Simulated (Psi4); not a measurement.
Computed with SAPT0/jun-cc-pVDZ, all electrons correlated in Psi4.

Psi4 input:

```
molecule {
0 1
C -0.00581280 0.00078507 -0.00017614
O 1.18080312 -0.15906683 0.05989262
H -0.71334025 -0.85103814 -0.01947583
H -0.46165007 1.00931989 -0.04024065
--
1 1
Na 3.25697632 -0.58429812 0.11579403
units angstrom
symmetry c1
no_reorient
no_com
}
set basis jun-cc-pvdz
set scf_type df
set freeze_core false
energy('sapt0')
```

Part of the output:

```
    SAPT Results
  --------------------------------------------------------------------------------------------------------
    Electrostatics                -45.92269879 [mEh]     -28.81692855 [kcal/mol]    -120.57002905 [kJ/mol]
      Elst10,r                    -45.92269879 [mEh]     -28.81692855 [kcal/mol]    -120.57002905 [kJ/mol]

    Exchange                       15.37424375 [mEh]       9.64748361 [kcal/mol]      40.36507141 [kJ/mol]
      Exch10                       15.37424375 [mEh]       9.64748361 [kcal/mol]      40.36507141 [kJ/mol]
      Exch10(S^2)                  15.30621083 [mEh]       9.60479230 [kcal/mol]      40.18645099 [kJ/mol]

    Induction                     -12.79606435 [mEh]      -8.02965161 [kcal/mol]     -33.59606233 [kJ/mol]
      Ind20,r                     -25.79465163 [mEh]     -16.18638827 [kcal/mol]     -67.72384852 [kJ/mol]
      Exch-Ind20,r                 11.54080526 [mEh]       7.24196463 [kcal/mol]      30.30038003 [kJ/mol]
      delta HF,r (2)                1.45778202 [mEh]       0.91477203 [kcal/mol]       3.82740617 [kJ/mol]

    Dispersion                     -0.27344748 [mEh]      -0.17159088 [kcal/mol]      -0.71793626 [kJ/mol]
      Disp20                       -0.34679206 [mEh]      -0.21761531 [kcal/mol]      -0.91050244 [kJ/mol]
      Exch-Disp20                   0.07334458 [mEh]       0.04602442 [kcal/mol]       0.19256618 [kJ/mol]
      Disp20 (SS)                  -0.17339603 [mEh]      -0.10880765 [kcal/mol]      -0.45525122 [kJ/mol]
      Disp20 (OS)                  -0.17339603 [mEh]      -0.10880765 [kcal/mol]      -0.45525122 [kJ/mol]
      Exch-Disp20 (SS)              0.04126605 [mEh]       0.02589484 [kcal/mol]       0.10834399 [kJ/mol]
      Exch-Disp20 (OS)              0.03207854 [mEh]       0.02012959 [kcal/mol]       0.08422219 [kJ/mol]

  Total HF                        -43.34451938 [mEh]     -27.19909655 [kcal/mol]    -113.80101996 [kJ/mol]
  Total SAPT0                     -43.61796686 [mEh]     -27.37068743 [kcal/mol]    -114.51895622 [kJ/mol]
```
